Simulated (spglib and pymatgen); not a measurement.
# Ba3In2Cl2O5 in I4/mmm

Space group I4/mmm (No. 139); a = 4.3012 Å, b = 4.3012 Å, c = 25.5040 Å, α = 90.00°, β = 90.00°, γ = 90.00°

```tsv
atom	site	symmetry	x	y	z
Ba	4e	4mm	0.0000	0.0000	0.3387
Ba	2b	4/mmm	0.0000	0.0000	0.5000
In	4e	4mm	0.0000	0.0000	0.0824
Cl	4e	4mm	0.0000	0.0000	0.2052
O	8g	2mm.	0.0000	0.5000	0.0941
O	2a	4/mmm	0.0000	0.0000	0.0000
```

In the conventional cell, repeated periodically, the O atom at (0.0000, 0.0000, 0.0000) of the first cell is replaced by Sc; no atom relaxes.

Q: Give the symmetry of the changed crystal and its independent sites.

A: Tetragonal, point group 4/mmm (order 16, from 16), Pearson symbol tP24. (No energy is implied.) Sites in one of the equivalent settings:

Space group P4/mmm (No. 123); a = 4.3012 Å, b = 4.3012 Å, c = 25.5040 Å, α = 90.00°, β = 90.00°, γ = 90.00°

```csv
atom,site,symmetry,x,y,z
Ba,2h,4mm,0.5000,0.5000,0.1613
Ba,2g,4mm,0.0000,0.0000,0.3388
Ba,1c,4/mmm,0.5000,0.5000,0.0000
In,2h,4mm,0.5000,0.5000,0.4176
In,2g,4mm,0.0000,0.0000,0.0824
Cl,2g,4mm,0.0000,0.0000,0.2052
Cl,2h,4mm,0.5000,0.5000,0.2948
O,4i,2mm.,0.0000,0.5000,0.0941
O,4i,2mm.,0.0000,0.5000,0.4059
Sc,1a,4/mmm,0.0000,0.0000,0.0000
Ba,1b,4/mmm,0.0000,0.0000,0.5000
O,1d,4/mmm,0.5000,0.5000,0.5000
```

Coordinates from mp-559933 of the Materials Project (computed, not measured). Worked out with spglib and pymatgen to 0.01 Å.
